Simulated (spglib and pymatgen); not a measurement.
A powder of LiPrGe is hexagonal.

Simulated powder pattern, Fe Kα, λ = 1.93735 Å (kinematic, ideal powder, no thermal factors, no anomalous dispersion; the 18 strongest lines at most, above 1 %, up to 2θ = 90°):

| 2θ (°) | I/Imax (%) |
|---|---|
| 17.50 | 23 |
| 25.45 | 38 |
| 30.55 | 44 |
| 35.42 | 36 |
| 40.17 | 88 |
| 44.12 | 100 |
| 47.46 | 19 |
| 52.28 | 23 |
| 54.30 | 19 |
| 54.62 | 24 |
| 61.77 | 13 |
| 64.74 | 13 |
| 66.52 | 23 |
| 72.46 | 29 |
| 73.27 | 11 |
| 78.73 | 13 |
| 88.64 | 19 |
| 89.41 | 23 |

Problem. What lattice and cell parameters give these lines?

Solution. Centring P, a = 7.354 Å, b = 7.354 Å, c = 4.398 Å, α = 90.00°, β = 90.00°, γ = 120.00°. Lines: 17.50° (1 0 -1 0), 25.45° (0001), 30.55° (1 1 -2 0), 35.42° (2 0 -2 0), 40.17° (1 1 -2 1), 44.12° (2 0 -2 1), 47.46° (2 1 -3 0), 52.28° (0002), 54.30° (3 0 -3 0), 54.62° (2 1 -3 1), 61.77° (1 1 -2 2), 64.74° (2 0 -2 2), 66.52° (3 1 -4 0), 72.46° (3 1 -4 1), 73.27° (2 1 -3 2), 78.73° (3 0 -3 2), 88.64° (3 2 -5 1), 89.41° (3 1 -4 2). The structure behind the pattern has space group P-62m (No. 189); the lines alone need not fix it.

The structure is the DFT-relaxed one (GGA, GGA+U or r2SCAN) of Materials Project entry mp-8481. Analysis: spglib and pymatgen, 0.01 Å.
